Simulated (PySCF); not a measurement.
Gas-phase reaction: 4 CH₃SiCl₃ + 2 SiCl₂ ⇌ CH₂Cl + 5 SiCl₃ + (CH₃)₃SiH

Energies from PySCF (xtb for GFN2), thermal terms from the rigid-rotor harmonic-oscillator model, ideal gas at 1 bar. † marks an energy on the PBE0/def2-TZVP geometry and frequencies; other levels use their own. MP2 freezes the core. 6-31G* has spherical d functions here. Open shells (unrestricted): CH₂Cl (multiplicity 2), SiCl₃ (multiplicity 2); the rest are closed-shell singlets. GFN2 has no spin-polarisation term. B3LYP is the form with VWN-RPA correlation. CH₂Cl: computed as isolated molecules; such fragments, hydroxides, amides, oligomers or adducts are transient or little studied in the gas. MP2 isn't extrapolated to the basis-set limit; its ΔH°(298 K) is 953.4 kJ in def2-SVP and 972.0 kJ in def2-TZVPP. The harmonic model lacks anharmonicity and excited electronic states, which grow with temperature; levels with a mode under 35 cm⁻¹ are left out. Internal rotation in CH₃SiCl₃, (CH₃)₃SiH is treated as a harmonic vibration of one conformer, which makes the entropy rough. Warning, point group unlike the PBE0 one: CH₂Cl (B3LYP/6-31G*, HF/6-31G*).

```
level               ΔE electronic, kJ  ΔH°(298 K), kJ  ΔS°(298 K), J/K  ΔG°(1200 K), kJ
------------------  -----------------  --------------  ---------------  ---------------
B3LYP/6-31G*                      912             890              229              619
B3LYP/def2-TZVP†                  896             876              215              623
BLYP/def2-TZVP†                   868             848              215              594
GFN2-xTB                          913             892              203              652
HF/6-31G*                         756             734              219              476
HF/def2-TZVP†                     735             715              215              461
MP2/def2-SVP†                     973             953              215              700
PBE/def2-TZVP†                    875             855              215              602
PBE0/def2-SVP†                    917             897              215              644
PBE0/def2-TZVP                    890             870              215              616
ωB97M-V/def2-TZVP†               1022            1002              215              749
```
ΔH° is lowest at HF/def2-TZVP† and highest at ωB97M-V/def2-TZVP†. No reference value is set beside these.
